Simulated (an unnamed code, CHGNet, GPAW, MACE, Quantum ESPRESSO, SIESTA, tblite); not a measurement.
# RbB5H5 (P2_1/c) (88 atoms) in GPAW, part 2 of 2

How do the settings of GPAW change the result for RbB5H5 (P2_1/c) (88 atoms)? A plane-wave run serves as the yardstick.

Program: GPAW 26.7.0; the method stands at each step. Banners, paths, timers and routine set-up lines are dropped from the logs unmarked, and long logs keep their key lines alone; longer cuts are marked.

So far. Step 3 (PBE, LCAO szp(dzp), h 0.2 Å): Against the first run (12 %), the force difference from the reference is 22 %, with 608 basis functions against 872: the smaller basis costs accuracy. Step 4 (PBE, LCAO sz(dzp), h 0.2 Å): Against the first run (12 %), the force difference from the reference is 35 %, with 264 basis functions against 872: the smaller basis costs accuracy.

## (5) PBE, LCAO dzp, h 0.28 Å

Method: Kohn-Sham DFT, PBE, PAW, atomic orbitals (dzp).

Input file run.py:

```python
import numpy as np
from ase.io import read
from gpaw import GPAW, FermiDirac

atoms = read("structure.xyz")
atoms.calc = GPAW(
    mode="lcao",
    basis="dzp",
    h=0.28,
    xc="PBE",
    kpts={"size": (1, 1, 1), "gamma": True},
    occupations=FermiDirac(0.05),
    maxiter=200,
    symmetry={"point_group": False},
    txt="gpaw.txt",
)
energy = atoms.get_potential_energy(force_consistent=True)
forces = atoms.get_forces()
print(f"energy {energy:.6f} eV")
print("forces (eV/A)")
for i, (a, f) in enumerate(zip(atoms, forces)):
    print(f"{i:4d} {a.symbol:2s} {f[0]:10.5f} {f[1]:10.5f} {f[2]:10.5f}")
print(f"Fermi level {atoms.calc.get_fermi_level():.4f} eV")
for k in range(len(atoms.calc.get_ibz_k_points())):
    for s in range(atoms.calc.get_number_of_spins()):
        e = atoms.calc.get_eigenvalues(kpt=k, spin=s)
        n = np.searchsorted(e, atoms.calc.get_fermi_level())
        print(f"k {k} spin {s} levels about the Fermi level:", np.round(e[max(n - 6, 0):n], 4).tolist(), "|", np.round(e[n:n + 6], 4).tolist())
```

Input file structure.xyz:

```xyz
88
Lattice="7.04230 0.00000 0.00000 0.00000 11.36880 0.00000 -6.08516 0.00000 13.16563" Properties=species:S:1:pos:R:3 pbc="T T T"
[... 88 atom lines left out: the same atoms as in the first run ...]
```

Launch:

```sh
$ OMP_NUM_THREADS=1 python run.py > output.txt
```

Output:

```text
energy -381.761592 eV
forces (eV/A)
   0 Rb   -0.77767    1.78619   -0.84397
   1 Rb    0.71683    1.52838    0.93332
   2 Rb    1.13838   -2.56287    0.90530
   3 Rb   -1.28473   -2.69522   -1.09849
   4 Rb    1.22262    1.32925   -1.75919
   5 Rb   -1.32212    1.24832    1.69124
   6 Rb   -1.33713   -1.16551    1.18836
   7 Rb    1.16336   -1.14034   -1.56952
   8 B     2.78898    0.11348   -0.16231
   9 B    -3.51311   -2.57174    0.08760
  10 B    -2.73088   -1.80027   -0.40655
  11 B     1.89705   -2.59082    0.57888
  12 B     1.77614   -4.95061    1.66021
  13 B    -1.54770   -3.95032   -0.26994
  14 B    -2.44133    4.64765    0.37040
  15 B     2.15562    4.84449   -1.72157
  16 B    -1.55954    2.67726   -2.47776
  17 B     1.46945    3.34062    0.80899
  18 B    -0.33997   -2.12119    2.54400
  19 B     1.27450   -3.09067   -3.54154
  20 B    -1.07574    1.22030    1.92995
  21 B     0.32305    2.14225   -0.34482
  22 B     1.51828   -1.37112   -3.44287
  23 B    -1.27253   -1.15499    1.82772
[...]
80 H     0.91852    2.32252   -1.55519
  81 H     0.94874    0.31339    0.93564
  82 H    -0.89240   -3.55548    1.82623
  83 H    -0.49739    1.37719   -0.76638
  84 H    -0.74806   -1.70215    0.71264
  85 H    -1.80078   -2.74781   -2.21937
  86 H    -1.92873    2.50304   -1.70949
  87 H    -1.40885   -1.18963    1.80572
Fermi level 2.7126 eV
k 0 spin 0 levels about the Fermi level: [0.8152, 1.0275, 1.2277, 1.2364, 1.3577, 1.3895] | [4.635, 4.7099, 4.7672, 4.8196, 4.8593, 4.9377]
```

gpaw.txt:

```text
Input parameters:
  mode=LCAO(),
  basis={'default': 'dzp'},
  h=0.28,
  kpts=MonkhorstPack(size=(1, 1, 1), gamma=True),
  maxiter=200,
  occupations=Occupations(name='fermi-dirac', width=0.05, fixmagmom=False),
  symmetry=Symmetry(point_group=False),
  xc=XC(name='PBE')
Unit cell  # Å
| periodic |         x |         y |         z |   lengths |     angles |
[... lines left out ...]
  Fermi-Dirac:
[... lines left out ...]
convergence criteria:
- Maximum [total energy] change in last 3 cyles: 0.0005 eV / valence electron
[... lines left out ...]
Converged in 10 steps
[... lines left out ...]
  Free energy:    -381.761592
  Extrapolated:   -381.761592
dipole moment: (-1.806812, 2.394908, -0.542958)  # |e|*Ang
Fermi level: 2.713
Eigenvalues  # (at kpt = [0.000, 0.000, 0.000])
| band index |      eig [eV] | occ [0-2] |
|------------|---------------|-----------|
|          0 |       -25.263 |     2.000 |
|        ... |               |           |
|        108 |         0.703 |     2.000 |
|        109 |         0.801 |     2.000 |
[...]
|        123 |         5.138 |     0.000 |
|        ... |               |           |
|        143 |         7.602 |     0.000 |
Gap: 3.245 eV
Transition (v -> c):
  (s=0, k=0, n=115, [0.00, 0.00, 0.00]) -> (s=0, k=0, n=116, [0.00, 0.00, 0.00])
No difference between direct/indirect transitions
```

Compared with the plane-wave run:

- r.m.s. force component: 2.334 eV/Å
- r.m.s. difference of force components: 764.5 meV/Å
- longest difference of force vectors: 2951 meV/Å
- force difference over r.m.s. force: 37.63 %
- slope of forces against the reference's: 1.089
- correlation of force components: 0.948
- gap (highest filled to lowest empty level): 3.245 eV
- gap difference: 0.0643 eV
- energy less the same-level run's: 178.4 meV/atom
- r.m.s. force difference from the same-level run: 738.4 meV/Å

This is a coarse setting, run to see what it loses.

Against the first run (12 %), the force difference from the reference is 38 %: the grid matters here.

The difference per atom is largest on H (1.8 eV/Å on average, against 0.40 on B). The forces add up to 5.4 eV/Å instead of zero, usually a sign of too coarse a grid.

## (6) All runs compared

Differences are against the plane-wave reference, forces as r.m.s. over components; share is that over the reference's r.m.s. force, slope the least-squares factor from reference forces to these. Total energies of different programs have different zeros and aren't compared.

| run | Δ force, r.m.s. (meV/Å) | share (%) | slope | Δ gap (eV) |
| --- | --- | --- | --- | --- |
| reference | - | - | - | - |
| GPAW PBE, LCAO dzp, h 0.2 Å | 245 | 12.0 | 1.075 | 0.0626 |
| GPAW PBE, LCAO szp(dzp), h 0.2 Å (coarse) | 444 | 21.8 | 1.092 | 0.156 |
| GPAW PBE, LCAO sz(dzp), h 0.2 Å (coarse) | 720 | 35.5 | 1.142 | 0.303 |
| GPAW PBE, LCAO dzp, h 0.28 Å (coarse) | 764 | 37.6 | 1.089 | 0.0643 |

Rows marked coarse were listed beforehand as settings not expected to be converged; some can still land near the reference.

Within one program, basis, potentials and functional, energies share a zero. Each run against its twin at the usual cutoff or grid and solver:

| run | twin | Δ energy (meV/atom) | Δ force, r.m.s. (meV/Å) |
| --- | --- | --- | --- |
| GPAW PBE, LCAO dzp, h 0.28 Å | LCAO dzp, h 0.2 Å | 178 | 738 |

## (7) Outcome

```yaml
nearest_in_forces: GPAW PBE, LCAO dzp, h 0.2 Å, 12 %
```

In words: The PBE run in local orbitals, coarse settings apart, differs by 12 % (GPAW PBE, LCAO dzp, h 0.2 Å); basis, grid and potentials can all enter. Runs with settings chosen to be coarse differ by 22 % (GPAW PBE, LCAO szp(dzp), h 0.2 Å) to 38 % (GPAW PBE, LCAO dzp, h 0.28 Å), their programs' other errors included. GPAW PBE, LCAO sz(dzp), h 0.2 Å stiffens the forces by a factor of 1.14 while following their directions (correlation 0.962); the slopes of the 4 GPAW runs lie between 1.07 and 1.14. At the same functional, gaps differ from the reference's 3.18 eV by between +0.06 and +0.30 eV. These are spacings on the run's k-points, which needn't hold the band edges. The published positions, changed by the recipe (random displacements or longer bonds to H), lie far from the minimum at this level of theory. The reference's pressure of 2.1 GPa belongs to a cell and atoms that aren't relaxed at this level. The electronic-structure runs sample only Γ, in a cell whose shortest periodic width is 6 Å.

[Also dropped from logs without a mark: logging warnings of Python, and SIESTA's first energy breakdown and zero terms.]

[Logs are printed without paths, hosts, clocks, repeated set-up lines and the standing remarks that a program may print on its own settings, such as how far it seeks lower states.]

[Hosts, paths, dates, database ids (printed as entryN), source tags and the programs' standing remarks are cut or masked in the printed files.]

[This study's Quantum ESPRESSO runs used version 7.5.]
